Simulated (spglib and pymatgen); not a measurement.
Space group C2/m (No. 12); a = 10.9376 Å, b = 15.5529 Å, c = 9.6249 Å, α = 90.00°, β = 117.02°, γ = 90.00°

| atom | site | symmetry | x | y | z |
|---|---|---|---|---|---|
| Ta | 8j | 1 | 0.1283 | 0.0923 | 0.1402 |
| Ta | 4i | m | 0.1033 | 0.0000 | 0.8686 |
| In | 8j | 1 | 0.1100 | 0.3474 | 0.3385 |
| Cl | 8j | 1 | 0.2943 | 0.2122 | 0.3241 |
| Cl | 4i | m | 0.3109 | 0.0000 | 0.3354 |
| Cl | 4i | m | 0.2355 | 0.0000 | 0.7031 |
| Cl | 8j | 1 | 0.0311 | 0.1111 | 0.3240 |
| Cl | 8j | 1 | 0.2759 | 0.1112 | 0.0110 |
| Cl | 4g | 2 | 0.0000 | 0.2215 | 0.0000 |

Problem. Which lines does a powder of this crystal give with Cu Kα radiation (λ = 1.54184 Å)?

Solution. Simulated powder pattern, Cu Kα, λ = 1.54184 Å (kinematic, ideal powder, no thermal factors, no anomalous dispersion; the 30 strongest lines at most, above 1 %, up to 2θ = 90°):

| 2θ (°) | d (Å) | I/Imax (%) | hkl |
|---|---|---|---|
| 10.32 | 8.574 | 38 | (001) |
| 10.71 | 8.257 | 100 | (110) |
| 11.38 | 7.776 | 31 | (020) |
| 11.67 | 7.582 | 93 | (-1 1 1) |
| 15.38 | 5.760 | 28 | (021) |
| 16.34 | 5.425 | 21 | (-2 0 1) |
| 17.55 | 5.054 | 21 | (111) |
| 19.39 | 4.577 | 17 | (130) |
| 24.78 | 3.592 | 9.4 | (201) |
| 25.17 | 3.538 | 13 | (-3 1 1) |
| 25.25 | 3.527 | 19 | (-1 3 2) |
| 28.24 | 3.160 | 14 | (-2 4 1) |
| 28.86 | 3.094 | 12 | (-1 1 3) |
| 31.13 | 2.873 | 13 | (-3 3 2) |
| 31.43 | 2.846 | 14 | (-3 1 3) |
| 33.40 | 2.683 | 11 | (023) |
| 33.98 | 2.639 | 47 | (241) |
| 35.36 | 2.539 | 10.0 | (-4 2 1) |
| 36.55 | 2.459 | 9.3 | (-2 4 3) |
| 36.90 | 2.436 | 9.3 | (400) |
| 37.03 | 2.427 | 12 | (113) |
| 39.14 | 2.301 | 8.3 | (-1 1 4) |
| 39.28 | 2.294 | 16 | (152) |
| 40.53 | 2.226 | 19 | (-2 6 2) |
| 41.60 | 2.171 | 22 | (-4 0 4) |
| 42.16 | 2.144 | 8.5 | (004) |
| 43.07 | 2.100 | 14 | (-5 1 1)+(-5 1 3) |
| 44.80 | 2.023 | 8.6 | (351) |
| 48.96 | 1.861 | 15 | (262) |
| 53.39 | 1.716 | 14 | (-2 4 5) |

The structure is the DFT-relaxed one (GGA, GGA+U or r2SCAN) of Materials Project entry mp-662572. Analysis: spglib and pymatgen, 0.01 Å.
